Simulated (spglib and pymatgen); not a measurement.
**Ca$_{2}$GePd$_{3}$ in R-3m**

Space group R-3m, hexagonal axes (No. 166); a = b = 5.611 Å, c = 12.375 Å, α = β = 90.00°, γ = 120.00°

```json
[
 {"atom": "Ca", "site": "6c", "symmetry": "3m", "x": "0.0000", "y": "0.0000", "z": "0.1279"},
 {"atom": "Ge", "site": "3b", "symmetry": "-3m", "x": "0.0000", "y": "0.0000", "z": "0.5000"},
 {"atom": "Pd", "site": "9e", "symmetry": ".2/m", "x": "0.0000", "y": "0.5000", "z": "0.0000"}
]
```

**Question.** Generate every atomic position in the conventional cell.

**Answer.** 18 atoms, in fractional coordinates:

| atom | x | y | z |
|---|---|---|---|
| Ca | 0.0000 | 0.0000 | 0.1279 |
| Ca | 0.0000 | 0.0000 | 0.8721 |
| Ca | 0.3333 | 0.6667 | 0.5388 |
| Ca | 0.3333 | 0.6667 | 0.7946 |
| Ca | 0.6667 | 0.3333 | 0.2054 |
| Ca | 0.6667 | 0.3333 | 0.4612 |
| Ge | 0.0000 | 0.0000 | 0.5000 |
| Ge | 0.3333 | 0.6667 | 0.1667 |
| Ge | 0.6667 | 0.3333 | 0.8333 |
| Pd | 0.0000 | 0.5000 | 0.0000 |
| Pd | 0.1667 | 0.3333 | 0.3333 |
| Pd | 0.1667 | 0.8333 | 0.3333 |
| Pd | 0.3333 | 0.1667 | 0.6667 |
| Pd | 0.5000 | 0.0000 | 0.0000 |
| Pd | 0.5000 | 0.5000 | 0.0000 |
| Pd | 0.6667 | 0.8333 | 0.3333 |
| Pd | 0.8333 | 0.1667 | 0.6667 |
| Pd | 0.8333 | 0.6667 | 0.6667 |

Coordinates from mp-1071127 of the Materials Project (computed, not measured). By spglib and pymatgen, symprec 0.01 Å.
